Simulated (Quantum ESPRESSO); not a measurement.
Field gradients of Cs2KScCl6 from a PBE PAW density (pw.x of a modified build of Quantum ESPRESSO, JTH datasets) with the all-electron reconstruction of Petrilli and co-workers. The input of pw.x:

```
&CONTROL
  calculation = 'scf'
  prefix = 'x'
  pseudo_dir = './pseudo'
  outdir = './out'
  tprnfor = .true.
/
&SYSTEM
  ibrav = 0
  nat = 10
  ntyp = 4
  ecutwfc = 50
  ecutrho = 200
  occupations = 'fixed'
  nbnd = 44
/
&ELECTRONS
  conv_thr = 1e-11
/
ATOMIC_SPECIES
K 39.098 K.GGA_PBE-JTH.UPF
Cs 132.905 Cs.GGA_PBE-JTH.UPF
Sc 44.956 Sc.GGA_PBE-JTH.UPF
Cl 35.450 Cl.GGA_PBE-JTH.UPF
CELL_PARAMETERS angstrom
    0.000000000000     5.597667450000     5.431400100000
    5.597667450000     0.000000000000     5.431400100000
    5.597667450000     5.597667450000     0.000000000000
ATOMIC_POSITIONS crystal
K      0.500000000000     0.500000000000     0.500000000000
Cs     0.750000000000     0.750000000000     0.750000000000
Cs     0.250000000000     0.250000000000     0.250000000000
Sc    -0.000000000000    -0.000000000000    -0.000000000000
Cl     0.775165991300     0.224834008700     0.224834008700
Cl     0.224834008700     0.775165991300     0.775165991300
Cl     0.224834008700     0.775165991300     0.224834008700
Cl     0.775165991300     0.224834008700     0.775165991300
Cl     0.228210778700     0.228210778700     0.771789221300
Cl     0.771789221300     0.771789221300     0.228210778700
K_POINTS automatic
4 4 4 0 0 0
```
The cell was made here from a computed Materials Project entry: strained by -2 % along the cube axis and by +1 % across it, atoms relaxed (PBE without dispersion, pw.x of Quantum ESPRESSO, symmetry kept). The parent is Cs2KScCl6 in Fm-3m; whether this form has been observed was not checked. Stability against distortions was not tested. The run has no spin polarisation.

Vzz is the sum of three terms, each taken along its main axis: the smooth valence density, the ions (nucleus and frozen core) with the augmentation charges of all other spheres, and the all-electron minus smooth density in the atom's own sphere. The split hangs on the datasets.  Cores are frozen. Against all-electron runs on small test molecules, this scheme's |Vzz| missed by +10 % on K, −11 % on Sc, −3 to −9 % on Cl.

| site | smooth valence density | ions and other spheres | own sphere | Vzz (a.u.) |
|---|---|---|---|---|
| K (atom 1) | -0.031 | 0.026 | … | … |
| Sc (atom 4) | -0.015 | 0.016 | … | … |
| Cl1 (atoms 5, 6, 7, 8) | -0.175 | 0.208 | … | … |
| Cl2 (atoms 9, 10) | -0.200 | 0.227 | … | … |

Q: Some entries are withheld; supply them.

A: 
- K (atom 1), own sphere: -0.081
- K (atom 1), Vzz (a.u.): -0.086
- Sc (atom 4), own sphere: -0.088
- Sc (atom 4), Vzz (a.u.): -0.087
- Cl1 (atoms 5, 6, 7, 8), own sphere: 0.511
- Cl1 (atoms 5, 6, 7, 8), Vzz (a.u.): 0.543
- Cl2 (atoms 9, 10), own sphere: 0.465
- Cl2 (atoms 9, 10), Vzz (a.u.): 0.493
